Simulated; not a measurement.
Defect migration in Si2N2O (Cmc2_1): N vacancy, charge state +1. These are PBE, PAW (plane waves to 420 eV) values and carry that method's errors.

Settings: 80 host sites, the relaxed PBE lattice, the Γ point alone, smearing 0.01 eV, spin-restricted, no image-charge correction. No zero-point or tunnelling terms. The charge state is imposed; whether it is stable for some Fermi level was not computed. Forms of the defect that were not tried may lie lower.

Barriers: single points on a 2×2×2 k-point mesh shifted by half a step at the bands' geometries (they differ from the bands' own by up to 0.15 eV, and are uncertain by about as much).

The step: one N atom jumps into the vacancy from a nearby N site; the atom moves 2.77 Å along (-0.06, -0.49, 0.00) of the unit cell; the moving atom starts with neighbours Si at 1.72, Si at 1.75, Si at 1.76 Å and ends with Si at 1.71, Si at 1.74, Si at 1.77 Å.

Predict the migration barrier of this step from PBE, PAW.

4.05 eV, the same both ways. At the saddle the moving atom has neighbours Si at 1.66, Si at 1.77 Å. The program found a first-order saddle point.
